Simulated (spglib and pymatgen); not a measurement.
Film: Ti3H3Au, Pm-3n (No. 223), a = b = c = 5.2741 Å, α = β = γ = 90.00°.

Substrate: GaAs, F-43m (No. 216), a = b = c = 5.7502 Å, α = β = γ = 90.00°; face (111).

Problem. Find a small coincidence cell for low-index faces of Ti3H3Au on GaAs (111), and its misfit.

Solution. One answer among several that fit: lattice matching after Zur and McGill, cells up to 250 Å², about 3 % in length and 1 % in angle, strain as put on the film; geometry alone, chemistry at the interface ignored.

```tsv
film face	film meshes	substrate meshes	area (Å²)	side 1 (Å)	side 2 (Å)	angle (°)	strain 1 (%)	strain 2 (%)
(001)	none	–	–	–	–	–	–	–
(110)	none	–	–	–	–	–	–	–
(111)	4	13	186.1	14.66	14.66	60.0	-1.7	-1.7
(211)	none	–	–	–	–	–	–	–
```

GaAs: Structure: Materials Project mp-2534, relaxed with DFT.

The structure is the DFT-relaxed one (GGA, GGA+U or r2SCAN) of Materials Project entry mp-1104290. Worked out with spglib and pymatgen to 0.01 Å.
